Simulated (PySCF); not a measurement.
Dipole moment of organic and small non-metal molecules, at PBE and at B3LYP.

Values in D, from PySCF. Where two bases are given, the first is that of PBE. B3LYP is a level with its own limits.

```json
[
 {"system": "p-cresol singlet", "basis": "def2-TZVP", "PBE": "1.29", "B3LYP": "1.35", "PBE − B3LYP": "-0.06"},
 {"system": "diethyl sulfide singlet", "basis": "def2-TZVP", "PBE": "1.59", "B3LYP": "1.61", "PBE − B3LYP": "-0.02"},
 {"system": "isobutane singlet", "basis": "def2-TZVP", "PBE": "0.14", "B3LYP": "0.14", "PBE − B3LYP": "0.00"},
 {"system": "norbornadiene singlet", "basis": "def2-TZVP", "PBE": "0.11", "B3LYP": "0.10", "PBE − B3LYP": "0.01"},
 {"system": "O=CCS singlet", "basis": "def2-TZVP", "PBE": "1.57", "B3LYP": "1.69", "PBE − B3LYP": "-0.12"},
 {"system": "CC(=O)c1ccccc1 singlet", "basis": "def2-SVP", "PBE": "2.81", "B3LYP": "2.94", "PBE − B3LYP": "-0.13"},
 {"system": "CCCC singlet", "basis": "def2-TZVP", "PBE": "0.00", "B3LYP": "0.00", "PBE − B3LYP": "0.00"},
 {"system": "COC(=O)c1ccccc1 singlet", "basis": "def2-SVP", "PBE": "1.75", "B3LYP": "1.83", "PBE − B3LYP": "-0.08"},
 {"system": "CSc1ccccc1C singlet", "basis": "def2-SVP", "PBE": "1.06", "B3LYP": "1.03", "PBE − B3LYP": "0.04"},
 {"system": "COCCc1ccco1 singlet", "basis": "def2-SVP", "PBE": "1.40", "B3LYP": "1.58", "PBE − B3LYP": "-0.18"}
]
```

The mean difference from B3LYP is -0.05 D (median -0.04) and the mean absolute one 0.06 D (median 0.05); PBE lies above in 4 and below in 6 of 10 cases. It is closest for CCCC singlet (0.00), isobutane singlet (0.00), norbornadiene singlet (0.01) and furthest off for COCCc1ccco1 singlet (-0.18), CC(=O)c1ccccc1 singlet (-0.13), O=CCS singlet (-0.12).
